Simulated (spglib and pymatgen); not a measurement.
A powder of Tb$_{4}$MgRu is cubic.

Simulated powder pattern, Cu Kα1, λ = 1.54056 Å (kinematic, ideal powder, no thermal factors, no anomalous dispersion; the 18 strongest lines at most, above 1 %, up to 2θ = 90°):

```tsv
2θ (°)	I/Imax (%)
11.16	26
12.89	7.5
28.33	48
31.93	60
33.92	100
37.03	34
47.27	11
51.09	11
54.71	16
56.90	55
58.18	14
67.92	12
69.85	9.7
71.00	12
82.89	10
84.70	11
85.79	17
87.60	16
```

**Question.** Assign Miller indices and find the cell.

**Answer.** Centring F, a = b = c = 13.721 Å, α = β = γ = 90.00°. Lines: 11.16° (111), 12.89° (200), 28.33° (331), 31.93° (422), 33.92° (511)+(333), 37.03° (440), 47.27° (551)+(711), 51.09° (553)+(731), 54.71° (733), 56.90° (660)+(822), 58.18° (555)+(751), 67.92° (755)+(933), 69.85° (10 2 0)+(862), 71.00° (951)+(773), 82.89° (973)+(11 3 3), 84.70° (884)+(12 0 0), 85.79° (11 5 1)+(777), 87.60° (10 6 4)+(12 2 2). The structure behind the pattern has space group F-43m (No. 216); the lines alone need not fix it.

Coordinates from mp-1208484 of the Materials Project (computed, not measured). Worked out with spglib and pymatgen to 0.01 Å.
